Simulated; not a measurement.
A user runs the unnamed code on KCoCl3 (P1, 5 atoms in the cell) and asks whether the run is sound. The aim is a self-consistent single point with DFT, PBE, plane waves, default PAW files.

This input was run:

Input for the unnamed code:
```yaml
# KCoCl3
crystal:
  lattice:
    - [4.81370500, 0.00000000, 0.00000000]
    - [0.00000000, 4.81370500, 0.00000000]
    - [0.00000000, 0.00000000, 4.81370500]
  atoms:
    - { symbol: K, position: [-0.00248800, -0.00542200, 0.00808500] }
    - { symbol: Co, position: [0.50461200, 0.50211300, 0.49752800], spin: 3.0 }
    - { symbol: Cl, position: [0.00259900, 0.50092100, 0.49453200] }
    - { symbol: Cl, position: [0.49771100, 0.49968800, -0.00514200] }
    - { symbol: Cl, position: [0.49756500, 0.00270100, 0.50499700] }
basis:
  ecutwfc: 40
kpoints:
  mp_grid: { grid: [4, 4, 4] }
hamiltonian:
  xc: pbe
  pseudopotentials: { kind: paw }
magnetization:
  spin_polarized: true
scf:
  occupations: { method: methfessel_paxton, width: 0.1 }
output:
  forces: true
  eigenvalues: true
  stress: true
```

The program printed (abridged):

```
WARN basis.ecutwfc = 40 eV is below the records' recommended cutoff, and the density's cutoff is lower with it unless basis.ecutrho_ratio is high enough to …
WARN dft: RAYON_NUM_THREADS=1 ignored (pool sized by the plan → 1); use --threads N
Pseudopotentials: kind: paw
Pseudopotential: K, paw, valence charge 9
Pseudopotential: Co, paw, valence charge 17
Pseudopotential: Cl, paw, valence charge 7
Crystal: 5 atoms, lattice volume = 111.542 Å³
Basis set: ecut = 40 eV, 81 PW (Γ), exchange–correlation on 20×20×20 points (8 copies of the dense FFT grid, shifted against one another)
Bands: 30, of which v1, the nominal top of the filled ones, is band 24 counted from 1 (23 counted from 0)
Symmetry: 1 space group operations
Space group: P1 (ITA 1), of the structure as read, at distance tolerance 4.8e-5 Å
Magnetic group: BNS 1.1 (UNI 1), of the structure as read, at distance tolerance 4.8e-5 Å
k-points: 36 of 64 (time reversal used)
Initial density: superposition of atomic densities (chi_scale 0.1, normalization cell, long waves kept (reshape's long-wave potential 0.00 eV rms))
Starting moments: Σ|m| = 3 μB on 1 of 5 sites
Initial wavefunctions: pseudopotential atomic-orbital guess
Eigensolver: davidson
Functional: x = pbe(κ = 0.804, μ = 0.2195149727645171), c = pbe(β = 0.06672455060314922)
SCF iter   1: F=—  HF=-8895.245835 eV  |F-HF|=—  |Δ(HF+E_count)|=         —  Δρ=7.41e-1 (↑7.41e-1 ↓5.23e-1)  dr2=1.60e3  dr2_m=1.40e1  M=-0.036 μB ∫|m|=0.169 μB  β_m=0.30  ethr=3.10e-3  ⟨swp⟩=1.0  Hψ=4552  notcnv=0
Mixer restart at iter 1: flushing history
all-band conjugate gradients solve this SCF's bands
preconditioner: auto → none
   [... lines left out ...]
SCF iter  15: F=—  HF=-7749.224830 eV  |F-HF|=—  |Δ(HF+E_count)|=   2.80e-8  S|Δr|=    0.00e0  Δρ=1.07e-6 (↑1.07e-6 ↓1.07e-6)  dr2=7.24e-10  dr2_m=1.03e-9  M=-0.000 μB ∫|m|=0.000 μB  β_m=0.73  ethr=7.93e-11  ⟨swp⟩=3.0  Hψ=4948  notcnv=0
SCF iter  16: F=-7749.224830 eV  HF=-7749.224830 eV  |F-HF|=2.18e-11  |Δ(HF+E_count)|=   3.71e-9  S|Δr|=    0.00e0  Δρ=2.35e-7 (↑2.00e-7 ↓2.35e-7)  dr2=1.63e-10  dr2_m=3.89e-11  M=-0.000 μB ∫|m|=0.000 μB  ethr=1.54e-12  ⟨swp⟩=2.5  Hψ=4214  notcnv=0
SCF 1 converged in 16 iterations: F = -7749.224830 eV  dr2 = 1.63e-10
WARN: the starting moments were not kept: the SCF closed with an absolute magnetisation of 7.6e-6 μB, where they sum to 3 μB in size (1 site) …
   [... lines left out ...]
Absolute magnetization: 0.0000 μB (∫|ρ↑−ρ↓|, with the PAW one-centre terms)
Free energy (F): -7749.224830 eV
Fermi energy:    16.720871 eV
   [... lines left out ...]
--- Stress (GPa, compression-positive) ---
    -1303.738234       0.038719      -0.276868
        0.038719   -1304.069360      -0.069356
       -0.276868      -0.069356   -1303.856186
  P = ⅓ Tr σ = -1303.8879 GPa (-13038.879 kbar)
  The stress holds no Pulay correction (an occupied level lies too near the plane-wave cutoff): it is that at fixed plane waves, as pw.x and ABINIT print it
```

Task: Can these results be used? Check the input.

Result: The run is not sound. The fault is this: a cutoff meant in Ry typed as a bare number, read as eV. A bare number is read in the key's own unit, and eV, Ry (13.6 eV) and Ha (27.2 eV) lie far apart, so the setting ends up far from the one that was meant. To fix it, convert the value to the unit that the key expects. The run converged in 16 iterations without an error; against the sound input the free energy rises by 432 eV/atom, the pressure goes from 1.87 to -1304 GPa, the largest force goes from 0.111 to 3.656 eV/Å and the size of the net moment goes from 0.53 to 0.00 μB/atom.

An input that runs soundly differs in these lines (not the only fix; some lines may just follow from the change or write a value another way):
```diff
-basis:
-  ecutwfc: 40
```

With that input, the run converged, with 24 iterations in all over 2 SCF loops: free energy E − TS (on the zero of these files) -9907.7399 eV; Fermi level (on the code's own zero) 5.34 eV; pressure 1.87 GPa; largest force (vector length) 0.111 eV/Å; size of the cell's spin moment 2.66 μB (DFT, PBE, plane waves, default PAW files).

On the sound input: the starting cell was generated: these elements placed on a structure prototype, without a prior relaxation; it need not be a known phase or ordering of this composition. Its atoms were displaced at random. With one magnetic atom in the cell only a parallel order is possible. The unnamed code's pressure includes its estimate of the finite-basis (Pulay) stress.
